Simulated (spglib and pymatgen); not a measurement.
# Pr(NiAs)2: one structure

A powder of Pr(NiAs)2 is tetragonal.

Simulated powder pattern, Cu Kα, λ = 1.54184 Å (kinematic, ideal powder, no thermal factors, no anomalous dispersion; the 18 strongest lines at most, above 1 %, up to 2θ = 90°):

```
2θ (°)  I/Imax (%)
------  ----------
23.56          5.3
30.99           25
34.87          100
35.98           77
36.12          4.7
44.39           62
48.32         10.0
51.08           19
57.65           46
58.51          4.2
64.59           20
64.87           24
69.95           15
73.35          4.6
75.54           10
76.21           16
76.65          5.2
86.71          4.2
```

Task: What lattice and cell parameters give these lines?

Result: Centring I, a = b = 4.081 Å, c = 9.946 Å, α = β = γ = 90.00°. Lines: 23.56° (101), 30.99° (110), 34.87° (103), 35.98° (112), 36.12° (004), 44.39° (200), 48.32° (114), 51.08° (105), 57.65° (213), 58.51° (204), 64.59° (220), 64.87° (116), 69.95° (215), 73.35° (310), 75.54° (303), 76.21° (312), 76.65° (008), 86.71° (305). The structure behind the pattern has space group I4/mmm (No. 139); the lines alone need not fix it.

The structure is the DFT-relaxed one (GGA, GGA+U or r2SCAN) of Materials Project entry mp-568993. Worked out with spglib and pymatgen to 0.01 Å.
